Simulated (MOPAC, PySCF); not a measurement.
C₃H₉BrGeO₃, SMILES `C[O][Ge]([Br])([O]C)[O]C`, neutral singlet in the gas phase. 

Cartesian coordinates (Å):
```xyz
17

C     -2.1181    -1.7647     0.0898
O     -0.8131    -1.4347     0.5056
Ge    -0.0012     0.0001    -0.0718
Br     0.0688    -0.0182    -2.3782
O     -0.8664     1.4126     0.4827
C     -0.4681     2.7131     0.1148
O      1.6237     0.0370     0.5685
C      2.5747    -0.9453     0.2289
H     -2.3734    -2.7398     0.5300
H     -2.1928    -1.8513    -1.0088
H     -2.8576    -1.0218     0.4343
H      0.5308     2.9631     0.5113
H     -1.1974     3.4191     0.5384
H     -0.4544     2.8465    -0.9816
H      2.2831    -1.9429     0.5993
H      3.5287    -0.6646     0.6991
H      2.7328    -1.0081    -0.8625
```
Charge 0, spin multiplicity 1.

All levels are single points at this geometry (PBE0-D3(BJ)/def2-SVP); Pople sets use spherical d functions. Orbital energies aren't observables, and empty levels follow the basis.

PM7 in MOPAC gives dipole (D) = 0.70.

Question: Estimate the dipole (D) from each of these levels: PBE0-D3(BJ)/def2-TZVP in PySCF; ωB97X-D3(BJ)/def2-TZVP in PySCF; B3LYP/6-311+G** (LANL2DZ on Br, Ge) in PySCF; B3LYP/6-31G* in PySCF; PBE/6-31G* in PySCF; HF/6-31G* in PySCF; HF/STO-3G in PySCF; PM3 in MOPAC.

Answer: 
| level | dipole (D) |
|---|---|
| PBE0-D3(BJ)/def2-TZVP in PySCF | 0.29 |
| ωB97X-D3(BJ)/def2-TZVP in PySCF | 0.33 |
| B3LYP/6-311+G** (LANL2DZ on Br, Ge) in PySCF | 0.50 |
| B3LYP/6-31G* in PySCF | 0.28 |
| PBE/6-31G* in PySCF | 0.13 |
| HF/6-31G* in PySCF | 0.56 |
| HF/STO-3G in PySCF | 0.37 |
| PM3 in MOPAC | 1.53 |
